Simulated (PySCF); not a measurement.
Gas-phase reaction: C2Cl4 = CCl3 + CCl

Computed with PySCF (xtb for GFN2) and rigid-rotor harmonic-oscillator thermochemistry at 1 bar. The comparison is the NASA 1993 polynomial table, which mixes measured and estimated data. After a fit of one offset per element over all species, the range-separated, M06-2X, PBE0/def2-QZVP and CCSD(T)/def2-TZVPP enthalpies, where run, lie to one side of the table for CCl (-67 kJ/mol): a fault of the table's entry, another state or a shared error of the levels is possible; this was not checked at source. † marks an energy on the PBE0/def2-TZVP geometry and frequencies; other levels use their own. CCSD(T) freezes the core. 6-31G* has spherical d functions here. Open shells (unrestricted): CCl3 (multiplicity 2), CCl (multiplicity 2); the rest are closed-shell singlets. GFN2 has no spin-polarisation term. Spin-orbit splitting is ignored; it lowers the true energy and changes the entropy of CCl. B3LYP is the form with VWN-RPA correlation. For this reaction the table lies outside the span of B3LYP, CCSD(T), M06-2X, MP2, PBE0, r2SCAN, ωB97M-V, ωB97X-V in their largest bases here; which side is off was not settled. CCSD(T) isn't extrapolated to the basis-set limit. The table's entry may be an old estimate for C2Cl4, CCl3, CCl (not checked at source).

| level | ΔH°(298 K), kJ |
|---|---|
| table | 593.7 |
| B3LYP/6-31G* | 499.8 |
| B3LYP/def2-TZVP† | 484.6 |
| CCSD(T)/def2-SVP† | 521.0 |
| GFN2-xTB | ___ |
| HF/6-31G* | 379.3 |
| HF/def2-TZVP† | 364.9 |
| PBE/def2-TZVP† | ___ |
| PBE0/def2-QZVP† | 511.5 |
| PBE0/def2-SVP† | ___ |
| LDA/def2-TZVP† | 606.0 |
| ωB97M-V/def2-TZVP† | ___ |

### Question
Some entries are withheld; supply them.

### Answer

- GFN2-xTB, ΔH°(298 K), kJ: 610.1
- PBE/def2-TZVP†, ΔH°(298 K), kJ: 512.6
- PBE0/def2-SVP†, ΔH°(298 K), kJ: 533.0
- ωB97M-V/def2-TZVP†, ΔH°(298 K), kJ: 521.7
